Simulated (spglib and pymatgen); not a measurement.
Total pair distribution g(r) of the ideal crystal, all pairs weighted alike, broadened by a Gaussian of σ = 0.08 Å:

(r (Å), g(r)): (2.0, 0.00); (2.1, 0.08); (2.2, 0.72); (2.3, 1.71); (2.4, 1.34); (2.5, 0.35); (2.6, 0.02); (2.7, 0.01); (2.8, 0.17); (2.9, 1.12); (3.0, 2.22); (3.1, 2.37); (3.2, 2.00); (3.3, 1.21); (3.4, 0.54); (3.5, 0.81); (3.6, 1.64); (3.7, 2.00); (3.8, 2.39); (3.9, 1.89); (4.0, 0.89); (4.1, 0.81); (4.2, 0.49); (4.3, 0.25); (4.4, 0.54); (4.5, 1.05); (4.6, 1.15); (4.7, 0.61); (4.8, 0.47); (4.9, 0.25); (5.0, 0.39); (5.1, 0.76); (5.2, 0.85); (5.3, 0.68); (5.4, 0.44); (5.5, 0.77); (5.6, 1.50); (5.7, 1.76); (5.8, 1.85); (5.9, 1.66); (6.0, 1.09)

Question: Pick the candidate that matches the pair distribution.
(A) Nd3CuSiSe7, P6₃ (No. 173), a = b = 10.6192 Å, c = 6.0822 Å, α = β = 90.00°, γ = 120.00°
(B) Nd3CuSnSe7, P6₃ (No. 173), a = b = 10.5953 Å, c = 6.3462 Å, α = β = 90.00°, γ = 120.00°
(C) Nd2Si2PbSe8, Cc (No. 9), a = 16.3349 Å, b = 9.4626 Å, c = 10.7486 Å, α = γ = 90.00°, β = 119.15°

Answer: A, Nd3CuSiSe7, P6₃ (No. 173), a = b = 10.6192 Å, c = 6.0822 Å, α = β = 90.00°, γ = 120.00°

Other candidates: Nd2Si2PbSe8, DFT-relaxed, Materials Project mp-1220616; Nd3CuSnSe7, DFT-relaxed, Materials Project mp-18303.

Coordinates from mp-641534 of the Materials Project (computed, not measured). By spglib and pymatgen, symprec 0.01 Å.
